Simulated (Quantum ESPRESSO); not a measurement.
Output of a Quantum ESPRESSO run (abridged):

```
     Message from routine setup:
     using ibrav=0 with symmetry is DISCOURAGED, use correct ibrav instead
     G-vector sticks info
     --------------------
     sticks:   dense  smooth     PW     G-vecs:    dense   smooth      PW
     Sum        1129     569    177                54657    19387    3325

     bravais-lattice index     =            0
     lattice parameter (alat)  =       5.9730  a.u.
     unit-cell volume          =     404.8063 (a.u.)^3
     number of atoms/cell      =            4
     number of atomic types    =            2
     number of electrons       =        62.00
     number of Kohn-Sham states=           37
     kinetic-energy cutoff     =      50.0000  Ry
     charge density cutoff     =     400.0000  Ry
     scf convergence threshold =      1.0E-10
     mixing beta               =       0.3000
     number of iterations used =            8  plain     mixing
     Exchange-correlation= SLA  PZ   NOGX NOGC
                           (   1   1   0   0   0   0   0)

     crystal axes: (cart. coord. in units of alat)
               a(1) = (   1.000000   0.000000   0.000000 )
               a(2) = (   0.000000   1.000000   0.000000 )
               a(3) = (   0.000000   0.000000   1.899641 )

     reciprocal axes: (cart. coord. in units 2 pi/alat)
               b(1) = (  1.000000  0.000000  0.000000 )
               b(2) = (  0.000000  1.000000  0.000000 )
               b(3) = (  0.000000  0.000000  0.526415 )

     ./ti_lda_v1.4.uspp.F.UPF
     Pseudo is Ultrasoft + core correction, Zval = 12.0
     Using radial grid of  851 points,  6 beta functions with:
     Q(r) pseudized with  6 coefficients,  rinner =    1.000   1.000   1.000
                                                       1.000   1.000

     ./cu_lda_v1.2.uspp.F.UPF
     Pseudo is Ultrasoft + core correction, Zval = 19.0
     Using radial grid of  867 points,  6 beta functions with:
     Q(r) pseudized with  8 coefficients,  rinner =    1.150   1.150   1.150
                                                       1.150   1.150

     atomic species   valence    mass     pseudopotential
     Ti               12.00    47.86700     Ti( 1.00)
     Cu               19.00    63.54600     Cu( 1.00)

     16 Sym. Ops., with inversion, found ( 8 have fractional translation)

   Cartesian axes

     site n.     atom                  positions (alat units)
         1        Ti     tau(   1) = (   0.0000000   0.5000000   0.6734227  )
         2        Ti     tau(   2) = (   0.5000000   0.0000000   1.2262182  )
         3        Cu     tau(   3) = (   0.0000000   0.5000000   1.6948786  )
         4        Cu     tau(   4) = (   0.5000000   0.0000000   0.2047623  )

     number of k points=    20  Gaussian smearing, width (Ry)=  0.0100
                       cart. coord. in units 2pi/alat
        k(    1) = (   0.0714286   0.0714286   0.0658019), wk =   0.0816327
        k(    2) = (   0.0714286   0.0714286   0.1974057), wk =   0.0816327
        k(    3) = (   0.0714286   0.2142857   0.0658019), wk =   0.1632653
   [... 17 lines left out ...]

     Dense  grid:    54657 G-vectors     FFT dimensions: (  40,  40,  75)

     Smooth grid:    19387 G-vectors     FFT dimensions: (  30,  30,  54)

     Initial potential from superposition of free atoms

     starting charge      57.9999, renormalised to      62.0000

     negative rho (up, down):  1.794E-03 0.000E+00

     Self-consistent Calculation

     iteration #  1     ecut=    50.00 Ry     beta= 0.30
     Davidson diagonalization with overlap
     ethr =  1.00E-02,  avg # of iterations =  5.5

     total energy              =    -964.06947475 Ry
     estimated scf accuracy    <     189.62996899 Ry

     iteration #  2     ecut=    50.00 Ry     beta= 0.30
     Davidson diagonalization with overlap
     ethr =  1.00E-02,  avg # of iterations =  6.0

     negative rho (up, down):  1.153E-05 0.000E+00

     total energy              =   -1036.59165258 Ry
     estimated scf accuracy    <     215.73458920 Ry

     iteration #  3     ecut=    50.00 Ry     beta= 0.30
     Davidson diagonalization with overlap
     ethr =  1.00E-02,  avg # of iterations =  4.0

     negative rho (up, down):  4.281E-04 0.000E+00

     total energy              =   -1046.56234515 Ry
     estimated scf accuracy    <      39.14400245 Ry

   [... 22 blocks of this kind left out ...]

     iteration # 26     ecut=    50.00 Ry     beta= 0.30
     Davidson diagonalization with overlap
     ethr =  9.00E-13,  avg # of iterations =  2.2

     negative rho (up, down):  1.081E-03 0.000E+00

     total energy              =   -1045.60177694 Ry
     estimated scf accuracy    <          1.1E-10 Ry

     iteration # 27     ecut=    50.00 Ry     beta= 0.30
     Davidson diagonalization with overlap
     ethr =  1.71E-13,  avg # of iterations =  3.8

     negative rho (up, down):  1.081E-03 0.000E+00

     End of self-consistent calculation

          k = 0.0714 0.0714 0.0658 (  2428 PWs)   bands (ev):

   -98.4607 -98.4528 -56.3132 -56.2970 -56.2849 -56.2810 -56.2537 -56.2521
   -42.6884 -42.5835 -19.3732 -19.2110 -19.1984 -19.0836 -18.9990 -18.9901
     6.0672   9.3200   9.4318   9.6753  10.1488  10.2550  10.4022  10.5477
    10.5677  10.8566  10.8942  11.2219  11.9795  12.6793  14.3193  14.4075
    14.5945  15.0989  15.2006  15.8168  16.0325

          k = 0.0714 0.0714 0.1974 (  2422 PWs)   bands (ev):

   -98.4607 -98.4528 -56.3131 -56.2970 -56.2849 -56.2810 -56.2537 -56.2521
   -42.6883 -42.5837 -19.3716 -19.2118 -19.1984 -19.0851 -18.9988 -18.9901
     6.4143   8.4577   9.4729   9.6905  10.2118  10.3742  10.4028  10.4755
    10.4957  10.8711  10.8849  11.2193  12.1921  12.7028  14.4709  14.5254
    14.5971  14.8572  15.5455  15.6340  15.6781

   [... 18 blocks of this kind left out ...]

     the Fermi energy is    13.6401 ev

!    total energy              =   -1045.60177694 Ry
     estimated scf accuracy    <          3.1E-12 Ry
     smearing contrib. (-TS)   =      -0.00173617 Ry
     internal energy E=F+TS    =   -1045.60004077 Ry

     The total energy is F=E-TS. E is the sum of the following terms:
     one-electron contribution =    -745.13451674 Ry
     hartree contribution      =     399.65768149 Ry
     xc contribution           =    -111.96050759 Ry
     ewald contribution        =    -588.16269793 Ry

     convergence has been achieved in  27 iterations

     negative rho (up, down):  1.081E-03 0.000E+00

     Forces acting on atoms (cartesian axes, Ry/au):

     atom    1 type  1   force =     0.00000000    0.00000000   -0.00080243
     atom    2 type  1   force =     0.00000000    0.00000000    0.00080243
     atom    3 type  2   force =     0.00000000    0.00000000   -0.00086104
     atom    4 type  2   force =     0.00000000    0.00000000    0.00086104

     Total force =     0.001664     Total SCF correction =     0.000001

     negative rho (up, down):  1.081E-03 0.000E+00
          total   stress  (Ry/bohr**3)                   (kbar)     P=     -149.82
  -0.00099819   0.00000000   0.00000000         -146.84        0.00        0.00
   0.00000000  -0.00099819   0.00000000            0.00     -146.84        0.00
   0.00000000   0.00000000  -0.00105893            0.00        0.00     -155.77

   JOB DONE.
```

Question: What input produced this log?

Answer: Other spellings and defaults could give the same log, and not every line can be read from it. The input that was run (DFT, LDA (PZ), plane waves, GBRV 1.5 ultrasoft (LDA) pseudopotentials):

```fortran
&control
   calculation = 'scf'
   prefix = 'ticu'
   outdir = './work'
   pseudo_dir = './'
   tprnfor = .true.
   tstress = .true.
/
&system
   ibrav = 0
   nat = 4
   ntyp = 2
   ecutwfc = 50
   ecutrho = 400
   occupations = 'smearing'
   smearing = 'gaussian'
   degauss = 0.0099958
/
&electrons
   conv_thr = 1e-10
   mixing_beta = 0.3
/
ATOMIC_SPECIES
Ti    47.8670  ti_lda_v1.4.uspp.F.UPF
Cu    63.5460  cu_lda_v1.2.uspp.F.UPF
ATOMIC_POSITIONS crystal
Ti    0.00000000    0.50000000    0.35450000
Ti    0.50000000    0.00000000    0.64550000
Cu    0.00000000    0.50000000    0.89221000
Cu    0.50000000    0.00000000    0.10779000
K_POINTS automatic
7 7 4  1 1 1
CELL_PARAMETERS angstrom
   3.16077100     0.00000000     0.00000000
   0.00000000     3.16077100     0.00000000
   0.00000000     0.00000000     6.00433000
```

The starting cell comes from a database of computed structures (which also holds hypothetical and non-ambient phases and stackings), without a prior relaxation at this level. Its lattice was rescaled by a random factor within 2.5 % of one. Spin polarisation is off. With a pressure of about -15 GPa the cell is away from its equilibrium volume at this level.
